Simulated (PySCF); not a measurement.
C₄H₁₄AlN, SMILES CC[N](C)(C)->[AlH3] (connectivity only; charge and spin as stated), neutral, multiplicity 1. Atoms are numbered in the order given.

```xyz
20

Al     1.4436    -0.2040     1.0628
H      1.3478    -1.8006     1.1846
H      2.7398     0.4030     0.3401
H      0.8470     0.6602     2.2711
C     -1.9796    -0.2635     1.0319
C     -1.2209    -0.6506    -0.2283
N      0.0464     0.1014    -0.4699
C      0.6651    -0.4169    -1.7102
C     -0.1958     1.5524    -0.6100
H     -1.3566    -0.3721     1.9308
H     -2.3549     0.7698     0.9969
H     -2.8514    -0.9271     1.1358
H     -0.9409    -1.7129    -0.1789
H     -1.8668    -0.5204    -1.1178
H      0.8909    -1.4847    -1.5858
H      1.6026     0.1189    -1.9043
H     -0.0193    -0.2888    -2.5674
H     -0.9076     1.7533    -1.4306
H     -0.5921     1.9611     0.3267
H      0.7567     2.0540    -0.8280
```

The structure is a stationary point at B3LYP-D3(BJ)/def2-SVP. The isomer is the one that the SMILES or the coordinates give; other isomers of the formula were not compared. Other conformers were not sampled.

Method: r2SCAN/def2-TZVP (PySCF).

- total energy = -457.94642 hartree
- highest occupied level = -6.34 eV
- lowest empty level = 0.19 eV
- orbital gap = 6.53 eV
- dipole moment = 5.20 D
- quadrupole, principal values (traceless, Buckingham form, about the centre of nuclear charge) = -6.54, 2.13, 4.41 D·Å
